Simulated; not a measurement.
## Worked example: self-consistent single point of VGe (Fm-3m, 2 atoms in the cell) in the unnamed code

Level of theory: LDA (PW92), default PAW files made with PBE (plane waves; the unnamed code).

The input file:

Input for the unnamed code:
```yaml
crystal:
  lattice:
    - [0.000000, 2.679869, 2.679869]
    - [2.679869, 0.000000, 2.679869]
    - [2.679869, 2.679869, 0.000000]
  atoms:
    - { symbol: Ge, position: [0.000000, 0.000000, 0.000000] }
    - { symbol: V, position: [0.500000, 0.500000, 0.500000], spin: 2.0 }
kpoints:
  mp_grid: { grid: [6, 6, 6] }
hamiltonian:
  xc: lda
  pseudopotentials: { kind: paw }
magnetization:
  spin_polarized: true
scf:
  occupations: { method: fermi_dirac, width: 0.1 }
output:
  forces: true
  eigenvalues: true
  stress: true
```

The program printed (abridged):

```
WARN basis.ecutwfc = 420 eV, the default
WARN dft: RAYON_NUM_THREADS=1 ignored (pool sized by the plan → 1); use --threads N
Pseudopotentials: kind: paw
Pseudopotential: Ge, paw, valence charge 14
Pseudopotential: V, paw, valence charge 13
Crystal: 2 atoms, lattice volume = 38.492 Å³
Basis set: ecut = 420 eV, 749 PW (Γ)
Bands: 19, of which v1, the nominal top of the filled ones, is band 14 counted from 1 (13 counted from 0)
Symmetry: 48 space group operations
Space group: Fm-3m (ITA 225), of the structure as read, at distance tolerance 3.4e-5 Å
Magnetic group: BNS 225.116 (UNI 1618), of the structure as read, at distance tolerance 3.4e-5 Å
k-points: 16 of 216
PAW frozen core: Ge, regenerated for the run's functional, and the local potential with it
PAW frozen core: V, regenerated for the run's functional, and the local potential with it
Initial density: superposition of atomic densities (chi_scale 0.1, normalization cell)
Starting moments: Σ|m| = 2 μB on 1 of 2 sites
Initial wavefunctions: pseudopotential atomic-orbital guess
Eigensolver: davidson
Functional: x = slater, c = lda
SCF iter   1: F=—  HF=-7075.940476 eV  |F-HF|=—  |Δ(HF+E_count)|=         —  Δρ=8.67e-2 (↑8.67e-2 ↓4.09e-2)  dr2=1.32e0  dr2_m=1.36e0  M=0.517 μB ∫|m|=0.602 μB  β_m=0.30  ethr=3.10e-3  ⟨swp⟩=3.7  Hψ=2345  notcnv=0
Mixer restart at iter 1: flushing history
all-band conjugate gradients solve this SCF's bands
preconditioner: auto → Kerker (q_TF=auto, 2.572 Å⁻¹)
spin=Collinear: Kerker preconditioning applied to the charge; magnetization (m = ρ↑ − ρ↓) channel mixes plain (no charge-response kernel on spin).
SCF iter   2: F=—  HF=-7075.249058 eV  |F-HF|=—  |Δ(HF+E_count)|=   6.91e-1  Δρ=4.08e-2 (↑4.08e-2 ↓2.77e-2)  dr2=2.19e-1  dr2_m=3.81e-1  M=0.732 μB ∫|m|=0.833 μB  β_m=0.44  ethr=3.10e-3  ⟨swp⟩=2.0  Hψ=996  notcnv=0
SCF iter   3: F=—  HF=-7075.182293 eV  |F-HF|=—  |Δ(HF+E_count)|=   6.68e-2  Δρ=1.13e-2 (↑4.63e-3 ↓1.13e-2)  dr2=6.01e-2  dr2_m=7.60e-3  M=0.902 μB ∫|m|=1.032 μB  β_m=0.72  ethr=8.12e-4  ⟨swp⟩=2.0  Hψ=811  notcnv=0
SCF iter   4: F=—  HF=-7075.350246 eV  |F-HF|=—  |Δ(HF+E_count)|=   1.68e-1  Δρ=2.96e-3 (↑2.96e-3 ↓2.13e-3)  dr2=1.71e-2  dr2_m=1.35e-4  M=0.912 μB ∫|m|=1.054 μB  β_m=0.86  ethr=2.23e-4  ⟨swp⟩=2.0  Hψ=1272  notcnv=0
SCF iter   5: F=—  HF=-7075.348600 eV  |F-HF|=—  |Δ(HF+E_count)|=   1.65e-3  Δρ=1.65e-3 (↑1.65e-3 ↓6.70e-4)  dr2=7.82e-4  dr2_m=2.96e-4  M=0.896 μB ∫|m|=1.036 μB  β_m=0.86  ethr=6.34e-5  ⟨swp⟩=2.0  Hψ=925  notcnv=0
SCF iter   6: F=—  HF=-7075.348760 eV  |F-HF|=—  |Δ(HF+E_count)|=   1.59e-4  Δρ=1.13e-3 (↑1.13e-3 ↓4.35e-4)  dr2=3.27e-4  dr2_m=1.55e-4  M=0.892 μB ∫|m|=1.031 μB  β_m=0.77  ethr=2.89e-6  ⟨swp⟩=2.1  Hψ=904  notcnv=0
SCF iter   7: F=—  HF=-7075.348674 eV  |F-HF|=—  |Δ(HF+E_count)|=   8.56e-5  Δρ=3.82e-4 (↑3.82e-4 ↓1.30e-4)  dr2=5.38e-5  dr2_m=1.67e-5  M=0.892 μB ∫|m|=1.031 μB  β_m=0.89  ethr=1.21e-6  ⟨swp⟩=2.1  Hψ=936  notcnv=0
SCF iter   8: F=—  HF=-7075.348682 eV  |F-HF|=—  |Δ(HF+E_count)|=   8.04e-6  Δρ=4.47e-5 (↑4.47e-5 ↓4.02e-5)  dr2=2.79e-6  dr2_m=1.17e-8  M=0.892 μB ∫|m|=1.032 μB  β_m=0.94  ethr=1.99e-7  ⟨swp⟩=2.2  Hψ=1021  notcnv=0
SCF iter   9: F=—  HF=-7075.348682 eV  |F-HF|=—  |Δ(HF+E_count)|=   3.49e-7  Δρ=4.55e-5 (↑4.55e-5 ↓1.58e-5)  dr2=1.70e-6  dr2_m=9.15e-8  M=0.892 μB ∫|m|=1.031 μB  β_m=0.97  ethr=1.04e-8  ⟨swp⟩=2.0  Hψ=1038  notcnv=0
SCF iter  10: F=—  HF=-7075.348682 eV  |F-HF|=—  |Δ(HF+E_count)|=   1.43e-8  Δρ=6.20e-6 (↑6.20e-6 ↓4.05e-6)  dr2=3.46e-8  dr2_m=1.35e-9  M=0.892 μB ∫|m|=1.031 μB  β_m=0.98  ethr=6.31e-9  ⟨swp⟩=2.0  Hψ=706  notcnv=0
SCF iter  11: F=-7075.348682 eV  HF=-7075.348682 eV  |F-HF|=5.09e-9  |Δ(HF+E_count)|=   1.99e-8  Δρ=2.26e-6 (↑2.26e-6 ↓1.45e-6)  dr2=5.70e-9  dr2_m=1.17e-10  M=0.892 μB ∫|m|=1.031 μB  ethr=1.28e-10  ⟨swp⟩=1.4  Hψ=1934  notcnv=0
SCF 1 converged in 11 iterations: F = -7075.348682 eV  dr2 = 5.70e-9
SCF converged after 11 iterations
Magnetization: 0.8919 μB (13.9459 up, 13.0541 down)
Absolute magnetization: 1.0308 μB (∫|ρ↑−ρ↓|, with the PAW one-centre terms)
Spin contamination: 0.0215 ħ² per cell (⟨S²⟩ above its minimum at these occupations)
Per-site moments (μB) at R_I (Å): [(-0.05519202738638505, 1.1054459625), (0.876736446376132, 1.1054459625)]
Free energy (F): -7075.348682 eV
Harris-Foulkes:  -7075.348682 eV  (|F-HF|=5.09e-9)
Internal energy: -7075.248159 eV  (E = F + TS)
E sigma→0 (E₀):  -7075.298420 eV
Entropy (-TS):   -0.100523 eV (-50.261 meV/atom)
Fermi energy:    10.382360 eV
--- Per-component energies (eV) ---
  E_band       = -345.899776
  E_kinetic    = 441.863216
  E_local      = -3403.817882  (includes V_loc(G=0)·N_el)
  E_nonlocal   = 381.878441
  E_hartree    = 1487.750492
  E_xc         = -201.387903
  E_vxc        = -225.869703  (∫ρ·V_xc dr)
  E_paw        = -3002.940488  (= ΣΔE_a)
  E_vpaw       = -515.456644  (= ΣTr[D̂ρ^β])
  E_aug_tail   = 0.000575  (compensation charges beyond the density's cutoff)
  E_ewald      = -2780.849087
  E_core_change = 2.254476  (= ΣΔE_core)
  E_smearing   = -0.100523  (= −TS)
  E_closure    = 0.000000  (closes the sum)
  Σ components = -7075.348682   (vs F -7075.348682, Δ=0.00e0)
--- Forces (eV/Å), atoms counted from 1 ---
  atom   1  Ge     0.00000000    -0.00000000    -0.00000000
  atom   2  V      0.00000000     0.00000000    -0.00000000
  max |Σ_I F_I| component: 9.71e-29 eV/Å
--- Stress (GPa, compression-positive) ---
      -21.364901      -0.000000       0.000000
       -0.000000     -21.364901       0.000000
        0.000000       0.000000     -21.364901
  P = ⅓ Tr σ = -21.3649 GPa (-213.649 kbar)
  The stress holds the Pulay correction. Without it, at fixed plane waves, as pw.x and ABINIT print it: P = -21.4068 GPa
--- Band table (eV; the first three rows and the last of 32) ---
  k-point 0 ↑: bands = ["-53.9103", "-28.0582", "-28.0582", "-28.0582", "-13.7123", "-13.7123", "-13.6840", "-13.6840", "-13.6840", "-0.0053", "9.6953", "9.6953", "9.6953", "10.0178", "10.0178", "13.2096", "13.2096", "13.2096", "17.2907"]
  k-point 1 ↑: bands = ["-53.9099", "-28.0645", "-28.0593", "-28.0593", "-13.7102", "-13.7102", "-13.6832", "-13.6820", "-13.6820", "0.3898", "9.0879", "9.4167", "9.4167", "9.9427", "9.9427", "11.8130", "13.9103", "13.9103", "17.8942"]
  k-point 2 ↑: bands = ["-53.9090", "-28.0770", "-28.0615", "-28.0615", "-13.7063", "-13.7063", "-13.6815", "-13.6778", "-13.6778", "1.4653", "7.0393", "8.7082", "8.7082", "10.3058", "10.3058", "11.0853", "15.0838", "15.0838", "16.2985"]
  k-point 15 ↓: bands = ["-53.0282", "-27.2196", "-27.2127", "-27.2101", "-13.7243", "-13.7160", "-13.6968", "-13.6872", "-13.6826", "2.6692", "7.3625", "8.3180", "8.7406", "11.3125", "11.5674", "11.6142", "11.7467", "12.2552", "17.1055"]
```

The run converged in 11 iterations.

The starting cell was generated: these elements placed on a structure prototype, without a prior relaxation; it need not be a known phase or ordering of this composition. With one magnetic atom in the cell only a parallel order is possible. With a pressure of about -21 GPa the cell is away from its equilibrium volume at this level. The unnamed code's pressure includes its estimate of the finite-basis (Pulay) stress.
